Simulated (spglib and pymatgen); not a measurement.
# Li$_{2}$V$_{3}$SnO$_{8}$: one structure

Space group Cc (No. 9); a = 5.963 Å, b = 10.446 Å, c = 9.832 Å, α = 90.00°, β = 90.13°, γ = 90.00°

```
atom  site  symmetry       x       y       z
----  ----  --------  ------  ------  ------
Li      4a         1  0.4959  0.1664  0.3953
Li      4a         1  0.0041  0.0021  0.4928
V       4a         1  0.2598  0.0876  0.7192
V       4a         1  0.0020  0.1684  0.2113
V       4a         1  0.2431  0.4139  0.2139
Sn      4a         1  0.0025  0.3320  0.4924
O       4a         1  0.2438  0.0815  0.1029
O       4a         1  0.4901  0.0174  0.8428
O       4a         1  0.4844  0.1585  0.6044
O       4a         1  0.0110  0.0077  0.8065
O       4a         1  0.2614  0.5804  0.1007
O       4a         1  0.2721  0.2401  0.8378
O       4a         1  0.2250  0.2607  0.3372
O       4a         1  0.0046  0.1611  0.5965
```

Primitive lattice vectors (Å):
```
 2.9817  -5.2228   0.0000
 2.9817   5.2228   0.0000
-0.0218   0.0000   9.8315
```

### Question
Give the reciprocal lattice vectors (with 2π) and the volume of the Brillouin zone.

### Answer
rows in 1/Å:
```
 1.0536  -0.6015   0.0023
 1.0536   0.6015   0.0023
 0.0000   0.0000   0.6391
```

Zone volume 0.8101 Å⁻³.

### Question
How many irreducible k-points remain of a Γ-centred 5×5×3 mesh, with time reversal?

### Answer
24 of 75.

Structure: Materials Project mp-776870, relaxed with DFT. (spglib and pymatgen; tolerance 0.01 Å.)
